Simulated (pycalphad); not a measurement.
Source of the numbers: pycalphad with the COST 507 light-alloy database (1999); pressure 1 atm. The database dates from 1999; later assessments differ in places, in temperatures and in the compounds included. Phase fractions are per mole of atoms. Diffusion is slow at the low end, where real alloys seldom reach equilibrium.

Question: Give the equilibrium state of Ti-1.769Fe (wt.%) at 477 °C.

Answer: HCP_A3, fraction 0.970, with 0.02 Fe wt.%; FETI, fraction 0.030, with 53.8 Fe wt.%.

Question: Give the equilibrium state of Ti-1.769Fe (wt.%) at 777 °C.

Answer: HCP_A3, fraction 0.644, with 0.07 Fe wt.%; BCC_A2, fraction 0.356, with 4.8 Fe wt.%.

Database names, with the compositions (at.%) that they take in these runs: FETI: Ti 50 Fe 50. BCC_A2 is bcc; HCP_A3 is hcp.
